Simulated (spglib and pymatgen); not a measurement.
Er(Al$_{2}$Fe)$_{4}$: tetragonal, a = 8.6775 Å, b = 8.6775 Å, c = 4.9830 Å, α = 90.00°, β = 90.00°, γ = 90.00°.

Problem. Compute d for (131) and (212) and their interplanar angle.

Solution. d(131) = 2.404 Å, d(212) = 2.097 Å, angle between normals 42.2°; both lie in the zone [1 0 -1].

Problem. Give the spacings of the planes (1 -2 2) and (3 2 -2) and the angle between them.

Solution. d(1 -2 2) = 2.097 Å, d(3 2 -2) = 1.731 Å, angle between normals 129.3°; both lie in the zone [011].

Problem. Compute d for (3 -2 0) and (010) and their interplanar angle.

Solution. d(3 -2 0) = 2.407 Å, d(010) = 8.678 Å, angle between normals 123.7°; both lie in the zone [001].

The structure is the DFT-relaxed one (GGA, GGA+U or r2SCAN) of Materials Project entry mp-3633. By spglib and pymatgen, symprec 0.01 Å.
